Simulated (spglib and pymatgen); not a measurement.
The cell below is in an arbitrary setting: basis, origin, orientation and order of atoms are not standard.

```yaml
crystal:
  lattice:
    - [-2.36808, -0.39867, 3.79781]
    - [-8.41315, 26.33581, -2.48137]
    - [-8.66131, -0.68117, -0.15592]
  atoms:
    - { symbol: Pt, position: [0.55448, 0.45895, 0.49950] }
    - { symbol: Pt, position: [0.51838, 0.13015, 0.03560] }
    - { symbol: Pt, position: [0.13898, 0.28545, 0.91500] }
    - { symbol: Pt, position: [0.62468, 0.51455, 0.92930] }
    - { symbol: Pt, position: [0.23158, 0.34335, 0.32240] }
    - { symbol: Pt, position: [0.54158, 0.18805, 0.51240] }
    - { symbol: Pt, position: [0.66078, 0.84335, 0.39320] }
    - { symbol: Pt, position: [0.94758, 0.63015, 0.10640] }
    - { symbol: Pt, position: [0.61008, 0.01455, 0.44390] }
    - { symbol: Pt, position: [0.56908, 0.95895, 0.98490] }
    - { symbol: Pt, position: [0.63758, 0.78545, 0.91640] }
    - { symbol: Pt, position: [0.04018, 0.68805, 0.51380] }
    - { symbol: Sn, position: [0.89878, 0.13985, 0.65520] }
    - { symbol: Sn, position: [0.92128, 0.53015, 0.13270] }
    - { symbol: Sn, position: [0.28038, 0.83365, 0.77360] }
    - { symbol: Sn, position: [0.42098, 0.68845, 0.13300] }
    - { symbol: Sn, position: [0.68608, 0.61785, 0.86790] }
    - { symbol: Sn, position: [0.34778, 0.53025, 0.70620] }
    - { symbol: Sn, position: [0.25788, 0.44335, 0.29610] }
    - { symbol: Sn, position: [0.16158, 0.18845, 0.89240] }
    - { symbol: Sn, position: [0.26078, 0.94325, 0.79320] }
    - { symbol: Sn, position: [0.01758, 0.78505, 0.53640] }
    - { symbol: Sn, position: [0.34468, 0.03015, 0.20930] }
    - { symbol: Sn, position: [0.83138, 0.44325, 0.72260] }
    - { symbol: Sn, position: [0.75818, 0.28505, 0.29580] }
    - { symbol: Sn, position: [0.91838, 0.03025, 0.63560] }
    - { symbol: Sn, position: [0.75528, 0.11785, 0.29870] }
    - { symbol: Sn, position: [0.83448, 0.94335, 0.21950] }
    - { symbol: Sn, position: [0.49308, 0.35565, 0.56090] }
    - { symbol: Sn, position: [0.58658, 0.63985, 0.46740] }
    - { symbol: Sn, position: [0.42388, 0.85565, 0.13010] }
    - { symbol: Sn, position: [0.59258, 0.33365, 0.96140] }
    - { symbol: Yb, position: [0.16808, 0.56385, 0.38590] }
    - { symbol: Yb, position: [0.01108, 0.40965, 0.04290] }
    - { symbol: Yb, position: [0.82958, 0.75975, 0.22440] }
    - { symbol: Yb, position: [0.28358, 0.71375, 0.77040] }
    - { symbol: Yb, position: [0.34958, 0.21375, 0.20440] }
    - { symbol: Yb, position: [0.01388, 0.90965, 0.54010] }
    - { symbol: Yb, position: [0.16528, 0.06385, 0.88870] }
    - { symbol: Yb, position: [0.89558, 0.25975, 0.65840] }
```

Question: What is the symmetry of this crystal? Give space group, standard cell and sites.

Answer: Orthorhombic, point group mmm, Pearson symbol oP40; the primitive cell holds 40 atoms. Sites, in one of the equivalent choices of origin:

Space group Pnma (No. 62); a = 7.4375 Å, b = 4.4933 Å, c = 26.7432 Å, α = β = γ = 90.00°

| atom | site | symmetry | x | y | z |
|---|---|---|---|---|---|
| Yb | 4c | .m. | 0.2486 | 0.2500 | 0.5771 |
| Yb | 4c | .m. | 0.2170 | 0.2500 | 0.2730 |
| Sn | 4c | .m. | 0.2154 | 0.7500 | 0.3689 |
| Sn | 4c | .m. | 0.1203 | 0.2500 | 0.7017 |
| Sn | 4c | .m. | 0.0383 | 0.2500 | 0.4566 |
| Sn | 4c | .m. | 0.0939 | 0.2500 | 0.1531 |
| Sn | 4c | .m. | 0.4647 | 0.2500 | 0.4565 |
| Pt | 4c | .m. | 0.0007 | 0.2500 | 0.7987 |
| Pt | 4c | .m. | 0.4646 | 0.2500 | 0.1434 |
| Pt | 4c | .m. | 0.2427 | 0.2500 | 0.9722 |

Coordinates from mp-21820 of the Materials Project (computed, not measured). By spglib and pymatgen, symprec 0.01 Å.
